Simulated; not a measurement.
PBE against PBE0 for Al(Me)2(OH2), multiplicity 2. Each level is taken at its own relaxed geometries (where no basis is named, def2-TZVP; DFT functionals carry a dispersion term only where D3 is named).

The structure compared is the lowest at PBE0 among those that both levels reach and that pass the checks made (modes over 15 cm⁻¹, clear bonding, no singlet with degenerate open orbitals and, where defined, T1 under 0.022 for singlets or 0.03 for open shells and <S²> within 0.1 of the pure value). Its geometry at PBE0:

```xyz
12

Al     0.0347     0.0469    -0.7717
C     -0.6372    -1.6487     0.0074
H     -0.6715    -1.5987     1.1036
H     -0.0501    -2.5292    -0.2733
H     -1.6612    -1.8419    -0.3298
C     -0.7466     1.7472    -0.1380
H     -1.7488     1.8878    -0.5568
H     -0.1578     2.6234    -0.4235
H     -0.8452     1.7485     0.9539
O      1.8420     0.0333     0.2557
H      2.0938    -0.8764     0.4573
H      2.5477     0.4077    -0.2848
```
Charge 0, spin multiplicity 2.

```
quantity                                                                                                                                                                        PBE   PBE0  PBE − PBE0
----------------------------------------------------------------------------------------------------------------------------------------------------------------------------  -----  -----  ----------
pyramidal, angles summing to 308° (Cs) above pyramidal, angles summing to 315° (C1) [another conformation, C–Al–O–H torsions 1/3/118/121° against 28/94/145/148°] (kcal/mol)    0.7    0.4        +0.3
mean C–Al bond (Å)                                                                                                                                                            1.991  1.979      +0.011
mean C–H bond (Å)                                                                                                                                                             1.103  1.096      +0.007
mean O–Al bond (Å)                                                                                                                                                            2.115  2.079      +0.036
mean O–H bond (Å)                                                                                                                                                             0.978  0.965      +0.013
highest mode (cm⁻¹)                                                                                                                                                            3678   3880        -202
harmonic zero-point energy (kcal/mol)                                                                                                                                         57.62  59.58       -1.97
```

From some starts the two end differently, for example:
- ligands placed rigidly round Al1: T-shaped: PBE gives same bonds, pyramidal, angles summing to 317° (C1 minimum); PBE0 gives same bonds, pyramidal, angles summing to 308° (Cs minimum, +0.4 kcal/mol above the structure compared). PBE0 reaches the first structure from another start.

Energy differences are electronic, without zero-point terms. The ab initio and DFT runs are unrestricted. Only some starts were tried; other isomers or loose complexes may lie lower. Modes are matched by rank, not by symmetry. 

PBE0 is itself an approximate functional, so these are differences between two approximations. Differences are taken before rounding.
Like structures have the same bonds, angles within 12° and torsions within 30°; open shells and d-metal species must also agree within 0.045 Å and 12 % in the top mode, and such a diatomic may not be both longer by over 0.015 Å and stiffer by over 3 % at one level, to screen out the grossest mismatches of electronic state.
Bonds are judged by distance (1.2 times the sum of covalent radii, 1.32 for bridging hydrogen, 1.5 where pieces are held stiffly; atoms across a flat four-ring of two O, N, S or halogen bridges, and doubly bridged s-block atoms, are not joined).
